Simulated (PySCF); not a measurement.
Gas-phase reaction: BS + H2S → 2 SH + B

Method: PySCF energies (xtb for GFN2) plus ideal-gas RRHO corrections (1 bar). The comparison is the NASA 1993 polynomial table, which mixes measured and estimated data. After a fit of one offset per element over all species, the range-separated, M06-2X, PBE0/def2-QZVP and CCSD(T)/def2-TZVPP enthalpies, where run, lie to one side of the table for BS (+49 kJ/mol): a fault of the table's entry, another state or a shared error of the levels is possible; this was not checked at source. † marks an energy on the PBE0/def2-TZVP geometry and frequencies; other levels use their own. MP2 and CCSD(T) freeze the core. 6-31G* has spherical d functions here. Open shells (unrestricted): BS (multiplicity 2), SH (multiplicity 2, electronic degeneracy 4), B (multiplicity 2, electronic degeneracy 6); the rest are closed-shell singlets. GFN2 has no spin-polarisation term. Spin-orbit splitting is ignored; it lowers the true energy and changes the entropy of SH, B. B3LYP is the form with VWN-RPA correlation. For this reaction the table lies outside the span of B3LYP, CCSD(T), M06-2X, MP2, PBE0, r2SCAN, ωB97M-V, ωB97X-V in their largest bases here; which side is off was not settled. MP2 isn't extrapolated to the basis-set limit; its ΔH°(298 K) is 600.5 kJ in def2-SVP and 606.2 kJ in def2-TZVPP. CCSD(T) isn't extrapolated to the basis-set limit; its ΔH°(298 K) is 567.2 kJ in def2-SVP and 564.9 kJ in def2-TZVPP. The harmonic model lacks anharmonicity and excited electronic states, which grow with temperature; levels with a mode under 35 cm⁻¹ are left out. The table's entry may be an old estimate for BS, SH (not checked at source). Warning, large T1 diagnostic: BS (CCSD(T)/def2-TZVPP†). Warning, spin contamination: BS (CCSD(T)/def2-TZVPP†, MP2/def2-SVP†, MP2/def2-TZVPP†).

```csv
level,"ΔH°(298 K), kJ",minus table,"ΔG°(2500 K), kJ"
table,616.1,-,276.7
B3LYP/6-31G*,570.4,-45.7,227.6
CCSD(T)/def2-TZVPP†,564.9,-51.2,222.0
GFN2-xTB,738.2,122.1,394.6
HF/6-31G*,419.7,-196.4,74.6
MP2/def2-SVP†,600.5,-15.6,257.7
MP2/def2-TZVPP†,606.2,-9.9,263.4
PBE/def2-SVP,633.6,17.5,292.1
PBE0/def2-QZVP†,594.6,-21.5,251.8
PBE0/def2-TZVP,595.7,-20.4,252.8
r2SCAN/def2-TZVP†,610.2,-5.9,267.3
ωB97M-V/def2-TZVP†,585.0,-31.1,242.1
```
